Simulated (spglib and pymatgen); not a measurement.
Space group P-62m (No. 189); a = b = 7.377 Å, c = 3.714 Å, α = β = 90.00°, γ = 120.00°

| atom | site | symmetry | x | y | z |
|---|---|---|---|---|---|
| Er | 3g | m2m | 0.4110 | 0.4110 | 0.5000 |
| In | 3f | m2m | 0.0000 | 0.2553 | 0.0000 |
| Ni | 2c | -6.. | 0.3333 | 0.6667 | 0.0000 |
| Ni | 1b | -62m | 0.0000 | 0.0000 | 0.5000 |

The cell is strained by +3 % along [111]; perpendicular directions and fractional coordinates are kept.

### Question
What space group results, and how do the sites split?

### Answer
Monoclinic, point group m (order 2, from 12), Pearson symbol mS18. Geometry alone; nothing is said of energy. Sites in one of the equivalent settings:

Space group Cm (No. 8); a = 7.5537 Å, b = 12.7767 Å, c = 3.7365 Å, α = γ = 90.00°, β = 91.36°

```tsv
atom	site	symmetry	x	y	z
Er	4b	1	0.2945	0.2945	0.5000
Er	2a	m	0.9110	0.5000	0.5000
In	4b	1	0.1277	0.1277	0.0000
In	2a	m	0.7447	0.0000	0.0000
Ni	4b	1	0.0000	0.3333	0.0000
Ni	2a	m	0.5000	0.5000	0.5000
```

The structure is the DFT-relaxed one (GGA, GGA+U or r2SCAN) of Materials Project entry mp-31427. By spglib and pymatgen, symprec 0.01 Å.
